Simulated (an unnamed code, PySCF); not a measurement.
Dissociation curve of CB (cation, charge +1), lowest triplet found (which spin is the ground state isn't settled by this scan).

UKS-B3LYP/3-21G = unrestricted B3LYP/3-21G (PySCF); ROMP2 = MP2 on ROHF/aug-cc-pVDZ, frozen core run with the unnamed code; NEVPT2 = unnamed code with SC NEVPT2 on CASSCF(6,8)/aug-cc-pVDZ, frozen core.

Energies are in kcal/mol, each relative to the lowest point of its own curve between 1.25 and 1.71 Å, where full CI is lowest.

```json
[
 {"R / Å": "1.16", "UKS-B3LYP/3-21G": "79.5", "ROMP2": "75.4", "NEVPT2": "87.8"},
 {"R / Å": "1.25", "UKS-B3LYP/3-21G": "35.9", "ROMP2": "46.7", "NEVPT2": "41.3"},
 {"R / Å": "1.32", "UKS-B3LYP/3-21G": "16.4", "ROMP2": "41.7", "NEVPT2": "20.0"},
 {"R / Å": "1.39", "UKS-B3LYP/3-21G": "5.6", "ROMP2": "22.6", "NEVPT2": "7.6"},
 {"R / Å": "1.47", "UKS-B3LYP/3-21G": "0.6", "ROMP2": "9.6", "NEVPT2": "1.2"},
 {"R / Å": "1.53", "UKS-B3LYP/3-21G": "0.0", "ROMP2": "4.1", "NEVPT2": "0.0"},
 {"R / Å": "1.58", "UKS-B3LYP/3-21G": "0.4", "ROMP2": "1.6", "NEVPT2": "0.7"},
 {"R / Å": "1.62", "UKS-B3LYP/3-21G": "1.0", "ROMP2": "0.5", "NEVPT2": "2.0"},
 {"R / Å": "1.67", "UKS-B3LYP/3-21G": "2.0", "ROMP2": "0.0", "NEVPT2": "4.4"},
 {"R / Å": "1.71", "UKS-B3LYP/3-21G": "2.7", "ROMP2": "0.2", "NEVPT2": "6.7"}
]
```

At the longest distance, 1.71 Å, NEVPT2 lies highest above its minimum (6.7 kcal/mol) and ROMP2 lowest (0.2 kcal/mol).

The scan ran from 1.16 to 5.49 Å; beyond the distances shown full CI changes its symmetry label. The unrestricted determinant behind UKS-B3LYP/3-21G is spin-contaminated at 1.16 to 1.71 Å (<S²> up to 2.8, against 2.00 for a pure triplet). The T1 diagnostic of CCSD on the restricted reference of ROMP2 exceeds 0.045 at 1.25, 1.47 to 1.71 Å.
